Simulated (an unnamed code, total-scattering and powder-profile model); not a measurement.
# ZnAg2GeSe4: reading the sample from its peak shapes and positions

Space group I-42m (no. 121), a = 5.7294 Å, c = 12.5299 Å.

```
site  atom       x       y       z
  4d    Ag     1/2       0     1/4
  8i    Se  0.2432  0.7568  0.3860
  2b    Ge     1/2     1/2       0
  2a    Zn       0       0       0
```

The structure is made up (other elements in a known structure type) and was relaxed with DFT (PBE) in that symmetry; it need not be stable.

Simulated profile: kinematic lines, pseudo-Voigt shape with a Gaussian part from the instrument and a Lorentzian part 0.9λ/(D cos θ) + 4ε tan θ from the sample; no absorption or asymmetry.

Set-up: Cu Kα1+Kα2 X-rays, λ = 1.5406 Å (Kα1); 5° to 55° in steps of 0.013°; instrument width H² = U tan²θ + V tan θ + W with U = 0.0205, V = -0.00194, W = 0.00375 deg²; strongest peak 30000 counts, Poisson noise, background 5 % of it at low angle.

Reference scan (large, strain-free, randomly oriented crystallites), peaks as picked:

| 2θ (°) | height | FWHM (°) |
| --- | --- | --- |
| 14.123 | 0.5 | 0.101 |
| 21.929 | 2.1 | 0.098 |
| 26.177 | 100.0 | 0.106 |
| 34.400 | 2.7 | 0.094 |
| 36.221 | 2.1 | 0.097 |
| 42.739 | 40.4 | 0.083 |
| 42.850 | 20.0 | 0.044 |
| 43.291 | 1.0 | 0.088 |
| 44.700 | 17.9 | 0.084 |
| 44.818 | 8.8 | 0.044 |
| 49.035 | 12.0 | 0.086 |
| 49.165 | 5.9 | 0.054 |
| 52.538 | 18.7 | 0.092 |
| 52.677 | 9.2 | 0.060 |

Second sample, same set-up:

```csv
2θ (°),height,FWHM (°)
14.151,0.6,0.100
21.928,2.2,0.104
26.180,100.0,0.121
34.400,2.5,0.155
36.225,1.9,0.164
42.742,34.4,0.184
43.287,1.1,0.107
44.702,15.5,0.186
49.039,9.7,0.210
52.540,16.0,0.214
```

Picked widths are read at half the prominence, so those of peaks with close neighbours or at the end of the range are artefacts.

With this source every line has a Kα2 partner of half the height 0.285° tan θ higher; where the pair is resolved both are picked and the widths read narrow. Widths of the Kα1 components of isolated lines, as a doublet fit would give them without noise (reference, second sample): 112 0.066° and 0.081°, 202 0.071° and 0.092°, 114 0.073° and 0.095°, 204 0.078° and 0.105°, 220 0.080° and 0.108°, 116 0.084° and 0.115°, 312 0.088° and 0.122°.

Q: Name the cause of the difference and estimate its size.

The peaks are wider. Take the Kα1 widths H, against H₀ of the reference:

| hkl | 2θ (°) | H (°) | H₀ (°) | β cos θ (10⁻³) | 4 sin θ |
| --- | --- | --- | --- | --- | --- |
| 112 | 26.17 | 0.081 | 0.066 | 0.463 | 0.906 |
| 202 | 34.40 | 0.092 | 0.071 | 0.605 | 1.183 |
| 114 | 36.22 | 0.095 | 0.073 | 0.635 | 1.243 |
| 204 | 42.74 | 0.105 | 0.078 | 0.747 | 1.458 |
| 220 | 44.70 | 0.108 | 0.080 | 0.779 | 1.521 |
| 116 | 49.04 | 0.115 | 0.084 | 0.852 | 1.660 |
| 312 | 52.54 | 0.122 | 0.088 | 0.909 | 1.770 |

With β = H − H₀²/H in radians, a Williamson–Hall line β cos θ = 0.9λ/D + 4ε sin θ has intercept -0.006×10⁻³ and slope 0.517×10⁻³, so no size broadening shows and ε ≈ 0.0005.

The simulation used microstrain 0.0005.

Cost of the run (unnamed code, cell relaxation, PBE, ZnAg2GeSe4, 8 atoms, k-mesh 6×6×6, cutoff 420 eV): 75 s of wall time on 4 threads of AMD EPYC 9R45 (Zen 5), shared host.

[Logs are printed without paths, hosts, clocks, repeated set-up lines and the standing remarks that a program may print on its own settings, such as how far it seeks lower states.]

[A formula made up here can match a known compound.]
